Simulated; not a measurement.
**A self-consistent single point of NaBH₄ (P-42_1c, 12 atoms in the cell) with the unnamed code**

Level of theory: HSE06, default PAW files made with PBE (plane waves; the unnamed code).

Input as run:

Input for the unnamed code:
```yaml
crystal:
  lattice:
    - [4.210465, 0.000000, 0.000000]
    - [0.000000, 4.210465, 0.000000]
    - [0.000000, 0.000000, 5.709528]
  atoms:
    - { symbol: Na, position: [0.500000, 0.500000, 0.500000] }
    - { symbol: Na, position: [0.000000, 0.000000, 0.000000] }
    - { symbol: B, position: [0.500000, 0.500000, 0.000000] }
    - { symbol: B, position: [0.000000, 0.000000, 0.500000] }
    - { symbol: H, position: [0.991420, 0.233210, 0.379280] }
    - { symbol: H, position: [0.233210, 0.008580, 0.620720] }
    - { symbol: H, position: [0.008580, 0.766790, 0.379280] }
    - { symbol: H, position: [0.766790, 0.991420, 0.620720] }
    - { symbol: H, position: [0.491420, 0.266790, 0.120720] }
    - { symbol: H, position: [0.733210, 0.491420, 0.879280] }
    - { symbol: H, position: [0.508580, 0.733210, 0.120720] }
    - { symbol: H, position: [0.266790, 0.508580, 0.879280] }
basis:
  ecutwfc: 420.0 eV
kpoints:
  mp_grid:
    grid: [5, 5, 3]
hamiltonian:
  xc: hse06
  pseudopotentials:
    kind: paw
scf:
  occupations:
    method: fixed
output:
  forces: true
  eigenvalues: true
  stress: true
```

The program printed (abridged):

```
WARN output.stress: scf.convergence.dr2_threshold = 1e-7 eV (the SCF's general default) is looser than the 1.2e-9 eV advised for a printed stress (1e-10 eV for …
WARN output.stress: scf.exx.energy_threshold = 1e-6 eV is looser than the 1.2e-7 eV advised for a stress under a hybrid functional (1e-8 eV for each atom of …
WARN dft: RAYON_NUM_THREADS=1 ignored (pool sized by the plan → 1); use --threads N
Pseudopotentials: kind: paw
Pseudopotential: Na, paw, valence charge 9
Pseudopotential: B, paw, valence charge 3
Pseudopotential: H, paw, valence charge 1
davidson cushion auto → on  (no smearing: the cushion is to keep the highest requested band from converging to the state above it …
Crystal: 12 atoms, lattice volume = 101.219 Å³
Basis set: ecut = 420 eV, 1943 PW (Γ), exchange–correlation on 60×60×80 points (8 copies of the dense FFT grid, shifted against one another)
Bands: 28, of which v1, the nominal top of the filled ones, is band 16 counted from 1 (15 counted from 0)
Symmetry: 8 space group operations
Space group: P-421c (ITA 114), of the structure as read, at distance tolerance 4.7e-5 Å
k-points: 12 of 75 (time reversal used)
PAW frozen core: Na, regenerated for the run's functional, and the local potential with it
PAW frozen core: B, regenerated for the run's functional, and the local potential with it
Initial density: superposition of atomic densities (neutral atoms: chi_scale 0, normalization atom), corrected by the library's trained network
Initial wavefunctions: pseudopotential atomic-orbital guess
Eigensolver: davidson
Functional: x = pbe(κ = 0.804, μ = 0.2195149727645171), c = pbe(β = 0.06672455060314922), warm-up for x = pbe(κ = 0.804, μ = 0.2195149727645171) + 0.25 (exact − pbe) at short range (hse, ω = 0.20786987370883472 Å⁻¹), c = pbe(β = [...]
   [... inner SCF lines left out ...]
SCF 1 stopped early in 2 iterations: F = -3415.457196 eV  dr2 = 2.22e-4
Functional: x = pbe(κ = 0.804, μ = 0.2195149727645171) + 0.25 (exact − pbe) at short range (hse, ω = 0.20786987370883472 Å⁻¹), c = pbe(β = 0.06672455060314922); HSE06 as pw.x's `hse` composes it (authors' and Libxc's form: `xc: wpbeh`)
Exchange kernel: α = 0.2500, screened, ω = 0.2079 Å⁻¹, Wigner–Seitz truncation, v(0) = 1043.9749 eV·Å³, q-mesh 5×5×3, nearest image of the exchange supercell L = 17.13 Å, pair-density grid 24×24×30, without the augmentation charges, whose exchange [...]
SCF 2 stopped early in 6 iterations: F = -3416.472777 eV  dr2 = 6.04e-7
hybrid outer 1: dexx = +4.347e-3 eV, tail = 1.19e-5 eV
Exchange kernel: α = 0.2500, screened, ω = 0.2079 Å⁻¹, Wigner–Seitz truncation, v(0) = 1043.9749 eV·Å³, q-mesh 5×5×3, nearest image of the exchange supercell L = 17.13 Å, pair-density grid 24×24×30, without the augmentation charges, whose exchange [...]
SCF 3 converged in 4 iterations: F = -3416.472725 eV  dr2 = 7.87e-10
hybrid outer 2: dexx = +1.648e-7 eV, tail = 5.41e-9 eV, Δε = 2.51e-3 eV (about 6.79e-5 eV left of the loop's levels), ΔF = 1.45e-3 eV/Å (tail 1.70e-4)
hybrid SCF converged: 2 outer / 10 inner (+2 warm-up), last move |dexx| = 1.65e-7 eV, tail = 5.41e-9 eV
Stability not checked (fock_operator)
Free energy (F): -3416.472725 eV
Frozen-core exchange: fock
Harris-Foulkes:  -3416.472725 eV  (|F-HF|=1.92e-10)
Internal energy: -3416.472725 eV  (E = F + TS)
E sigma→0 (E₀):  -3416.472725 eV
Fermi energy:    -1.464889 eV
--- Per-component energies (eV) ---
  E_band       = -578.799425
  E_kinetic    = 459.686391
  E_local      = -2944.434921  (includes V_loc(G=0)·N_el)
  E_nonlocal   = 266.330815
  E_hartree    = 1040.696897
  E_xc         = -177.294796
  E_vxc        = -220.617224  (∫ρ·V_xc dr)
  E_exx        = -112.259029  (= α·E_x^exact, valence–valence)
  E_paw        = -618.189397  (= ΣΔE_a)
  E_vpaw       = 3.369297  (= ΣTr[D̂ρ^β])
  E_aug_tail   = -0.010661  (compensation charges beyond the density's cutoff)
  E_ewald      = -1330.905087
  E_core_change = -0.092937  (= ΣΔE_core)
  E_smearing   = -0.000000  (= −TS)
  E_closure    = -0.000000  (closes the sum)
  Σ components = -3416.472725   (vs F -3416.472725, Δ=-4.55e-13)
--- Forces (eV/Å), atoms counted from 1 ---
  atom   1  Na     0.00000000    -0.00000000     0.00000000
  atom   2  Na     0.00000000     0.00000000     0.00000000
  atom   3  B     -0.00000000     0.00000000    -0.00000000
  atom   4  B     -0.00000000    -0.00000000     0.00000000
  atom   5  H     -0.00430871     0.29319211    -0.19560752
  atom   6  H      0.29319211     0.00430871     0.19560752
  atom   7  H      0.00430871    -0.29319211    -0.19560752
  atom   8  H     -0.29319211    -0.00430871     0.19560752
  atom   9  H     -0.00430871    -0.29319211     0.19560752
  atom  10  H      0.29319211    -0.00430871    -0.19560752
  atom  11  H      0.00430871     0.29319211     0.19560752
  atom  12  H     -0.29319211     0.00430871    -0.19560752
  max |Σ_I F_I| component: 1.37e-16 eV/Å
--- Stress (GPa, compression-positive) ---
        3.497208       0.000000       0.000000
        0.000000       3.497208      -0.000000
        0.000000       0.000000       3.499470
  P = ⅓ Tr σ = 3.4980 GPa (34.980 kbar)
  The stress holds the Pulay correction. Without it, at fixed plane waves, as pw.x and ABINIT print it: P = 3.3265 GPa
--- Band table (eV; the first three rows and the last of 12) ---
  k-point 0: bands = ["-54.3406", "-54.3399", "-24.5203", "-24.5176", "-24.5176", "-24.5111", "-24.5111", "-24.5053", "-9.5911", "-8.0370", "-4.1414", "-2.5745", "-2.5745", "-2.0467", "-1.4649", "-1.4649", "6.3630", "7.1246", "7.2364", "8.9859", [...]
  k-point 1: bands = ["-54.3405", "-54.3401", "-24.5168", "-24.5160", "-24.5160", "-24.5126", "-24.5126", "-24.5093", "-9.2727", "-8.5181", "-3.5726", "-2.5498", "-2.4891", "-2.4891", "-1.5882", "-1.5882", "6.3197", "7.2137", "8.1829", "8.4293", [...]
  k-point 2: bands = ["-54.3405", "-54.3399", "-24.5195", "-24.5187", "-24.5165", "-24.5142", "-24.5113", "-24.5065", "-9.3755", "-8.0445", "-3.9582", "-3.1274", "-2.4663", "-2.0679", "-1.9791", "-1.5648", "6.8545", "7.6044", "7.6417", "8.5080", [...]
  k-point 11: bands = ["-54.3401", "-54.3400", "-24.5226", "-24.5221", "-24.5190", "-24.5174", "-24.5110", "-24.5107", "-8.1995", "-8.0900", "-3.7593", "-3.7250", "-3.3692", "-3.1055", "-2.3505", "-2.2534", "7.2339", "7.6424", "8.2967", "8.5894", [...]
```

The run converged, with 12 iterations in all over 3 SCF loops.

The starting cell comes from a database of computed structures (which also holds hypothetical and non-ambient phases and stackings), without a prior relaxation at this level. Its lattice was rescaled by a random factor within 2.5 % of one. With a pressure of about 3 GPa the cell is away from its equilibrium volume at this level. The unnamed code's pressure includes its estimate of the finite-basis (Pulay) stress. Another mesh or the band path of this cell gives a smaller gap, so this value is not converged in the mesh.

Cost on one core of a shared machine: roughly 70 s.
